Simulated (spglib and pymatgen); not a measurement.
**Sn(SeO$_{3}$)$_{2}$: one structure**

This cell was written in a non-standard basis with a shifted origin.

```xyz
36
Lattice="8.2342 -8.2342 0.0000 0.0000 8.2342 8.2342 8.2342 -8.2342 8.2342" Properties=species:S:1:pos:R:3 pbc="T T T"
O      0.8363    -0.4907     0.8400
O      4.3817     3.6264     9.0741
O      8.4987    -8.1771     4.8683
O      8.5108    -6.4368     2.5682
O      4.9534    -0.4907     8.9854
O      8.4987    -4.6078     8.9854
O      6.6817    -4.6198     2.5803
O      9.0585    -2.2310    11.3742
O     10.8876    -8.7369     7.2451
O      9.0705    -4.0600    13.1912
O      4.9534    -4.0600     4.8683
O     12.6279    -6.3481    11.3742
O     13.1756   -10.5539    10.8024
O      2.5646     0.0691     3.1280
O      2.5646     3.6144     7.2451
O      4.3937     1.7974     7.2571
O      6.7705    -0.5027    10.8144
O      4.3817     0.0571     4.9571
O      6.7705    -4.0480     6.6974
O      4.9414    -2.2310     6.6853
O      8.5108    -6.3481     6.6853
O     14.9159    -8.1651    14.9315
O      0.8243     5.9144     7.2571
O     10.8876    -4.0480    11.3622
Se     3.2919     2.5247     8.3468
Se     6.0431    -2.9583     5.5956
Se    10.1602    -2.9583    12.4639
Se    15.6432   -13.9437     9.7127
Se     6.0431    -1.5924     9.7127
Se     7.4090    -7.0754     5.5956
Se    11.5261    -7.0754    12.4639
Se    10.1602    -9.8266     8.3468
Sn     8.7846    -4.3339     6.9712
Sn     4.6675    -4.3339     2.8541
Sn     4.6675    -0.2168     6.9712
Sn     8.7846    -8.4510     2.8541
```

Task: What is the symmetry of this crystal? Give space group, standard cell and sites.

Result: Cubic, point group m-3, Pearson symbol cP36; the primitive cell holds 36 atoms. Sites, in one of the equivalent choices of origin:

Space group Pa-3 (No. 205); a = 8.234 Å, b = 8.234 Å, c = 8.234 Å, α = 90.00°, β = 90.00°, γ = 90.00°

```
atom  site  symmetry       x       y       z
----  ----  --------  ------  ------  ------
Sn      4a      .-3.  0.0000  0.0000  0.0000
Se      8c       .3.  0.3329  0.3329  0.3329
O      24d         1  0.2446  0.4653  0.4667
```

Structure: Materials Project mp-556672, relaxed with DFT. Analysis: spglib and pymatgen, 0.01 Å.
